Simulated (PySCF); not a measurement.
Gas-phase reaction: 2 HBNH → 2 BH + 2 N + H₂

Energies from PySCF (xtb for GFN2), thermal terms from the rigid-rotor harmonic-oscillator model, ideal gas at 1 bar. † marks an energy on the PBE0/def2-TZVP geometry and frequencies; other levels use their own. CCSD(T) freezes the core. 6-31G* has spherical d functions here. Open shells (unrestricted): N (multiplicity 4); the rest are closed-shell singlets. GFN2 has no spin-polarisation term. B3LYP is the form with VWN-RPA correlation. HBNH: computed as isolated molecules; such fragments, hydroxides, amides, oligomers or adducts are transient or little studied in the gas. CCSD(T) isn't extrapolated to the basis-set limit; its ΔH°(298 K) is 1621.5 kJ in def2-SVP and 1648.5 kJ in def2-TZVPP. The harmonic model lacks anharmonicity and excited electronic states, which grow with temperature; levels with a mode under 35 cm⁻¹ are left out.

ΔH° and ΔS° at 298 K: B3LYP/6-31G* 1733 kJ, 361 J/K; CCSD(T)/def2-SVP† 1622 kJ, 361 J/K; CCSD(T)/def2-TZVPP† 1648 kJ, 361 J/K; GFN2-xTB 2625 kJ, 356 J/K; HF/6-31G* 1111 kJ, 366 J/K; HF/def2-TZVP† 1143 kJ, 361 J/K.

Q: With the heat capacities included, give log10 K (1 bar) at 500, 800, 1000, 1400, 1800 K from B3LYP/6-31G*, CCSD(T)/def2-SVP†, CCSD(T)/def2-TZVPP†, GFN2-xTB, HF/6-31G*, HF/def2-TZVP†.

A: 
| T (K) | B3LYP/6-31G* | CCSD(T)/def2-SVP† | CCSD(T)/def2-TZVPP† | GFN2-xTB | HF/6-31G* | HF/def2-TZVP† |
|---|---|---|---|---|---|---|
| 500 | -162.0 | -150.4 | -153.2 | -255.5 | -96.8 | -100.4 |
| 800 | -93.9 | -86.6 | -88.3 | -152.4 | -52.9 | -55.4 |
| 1000 | -71.1 | -65.3 | -66.7 | -118.1 | -38.3 | -40.3 |
| 1400 | -45.1 | -41.0 | -42.0 | -78.8 | -21.5 | -23.1 |
| 1800 | -30.7 | -27.5 | -28.3 | -57.0 | -12.2 | -13.6 |
